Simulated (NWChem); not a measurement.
```json
[
 {"": "A", "SMILES": "O[C@H](B(F)F)C", "formula": "C2H5BF2O", "geometry optimised at": "PBE0/def2-SVP"},
 {"": "B", "SMILES": "O=C[SiH2]CO", "formula": "C2H6O2Si", "geometry optimised at": "B3LYP/6-31G* (spherical d)"},
 {"": "C", "SMILES": "O=CCO[SiH3]", "formula": "C2H6O2Si", "geometry optimised at": "B3LYP/6-31G* (spherical d)"},
 {"": "D", "SMILES": "O1[SiH2][C@H](C1)O", "formula": "C2H6O2Si", "geometry optimised at": "B3LYP/6-31G* (spherical d)"}
]
```

Problem. Rank by dipole moment, lowest first, as NWChem gives it at PBE/def2-TZVP. Flexible species stand in one conformer each, which need not be the lowest.

Solution. B (1.52 D), D (2.28 D), A (2.65 D), C (3.16 D)
